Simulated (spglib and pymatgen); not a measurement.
**Hf₂CuSi₄ in Cmcm**

```cif
data_Cu4Hf8Si16
_chemical_formula_sum 'Hf8 Si16 Cu4'
_space_group_name_H-M_alt 'Cmcm'
_space_group_IT_number 63
_space_group_name_Hall '-C 2c 2'
_cell_length_a 3.68275
_cell_length_b 32.54290
_cell_length_c 3.66430
_cell_angle_alpha 90.000
_cell_angle_beta 90.000
_cell_angle_gamma 90.000
loop_
_space_group_symop_operation_xyz
  'x, y, z'
  '-x, -y, -z'
  '-x, -y, z+1/2'
  'x, y, -z+1/2'
  'x, -y, -z'
  '-x, y, z'
  '-x, y, -z+1/2'
  'x, -y, z+1/2'
  'x+1/2, y+1/2, z'
  '-x+1/2, -y+1/2, -z'
  '-x+1/2, -y+1/2, z+1/2'
  'x+1/2, y+1/2, -z+1/2'
  'x+1/2, -y+1/2, -z'
  '-x+1/2, y+1/2, z'
  '-x+1/2, y+1/2, -z+1/2'
  'x+1/2, -y+1/2, z+1/2'
loop_
_atom_site_label
_atom_site_type_symbol
_atom_site_symmetry_multiplicity
_atom_site_Wyckoff_symbol
_atom_site_fract_x
_atom_site_fract_y
_atom_site_fract_z
_atom_site_occupancy
Hf1 Hf 4 c 0.00000 0.04710 0.25000 1
Hf2 Hf 4 c 0.00000 0.32340 0.25000 1
Si1 Si 4 c 0.00000 0.47563 0.25000 1
Si2 Si 4 c 0.00000 0.61257 0.25000 1
Si3 Si 4 c 0.00000 0.11288 0.75000 1
Si4 Si 4 c 0.00000 0.20210 0.25000 1
Cu1 Cu 4 c 0.50000 0.75005 0.75000 1
```

Problem. How many optical modes are there at Γ, of which symmetry, and which show in IR and Raman spectra?

Solution. Point group mmm, 14 atoms in the primitive cell, 42 modes. Γ = 7Ag + 7B1g + 7B3g + 7B1u + 7B2u + 7B3u. Acoustic: B1u + B2u + B3u. IR active: 6B1u + 6B2u + 6B3u. Raman active: 7Ag + 7B1g + 7B3g. Silent: none. (Labels as in phonopy's character tables, standard setting.)

Problem. State what symmetry allows for the dielectric, piezoelectric and elastic tensors.

Solution. 
```
Quantity                                                                               Result
------------------------  -------------------------------------------------------------------
Point group                                                                               mmm
Centre of inversion                                                                       yes
Chiral (Sohncke) group                                                                     no
Spontaneous polarisation                                                            forbidden
Dielectric tensor                                       3 independent; non-zero ε11, ε22, ε33
Piezoelectric tensor                                                                 all zero
Elastic tensor            9 independent; non-zero C11, C12, C13, C22, C23, C33, C44, C55, C66
```

(Cartesian frame: a along x, b in the xy plane; Voigt indices.)

Structure: Materials Project mp-1104535, relaxed with DFT. Worked out with spglib and pymatgen to 0.01 Å.
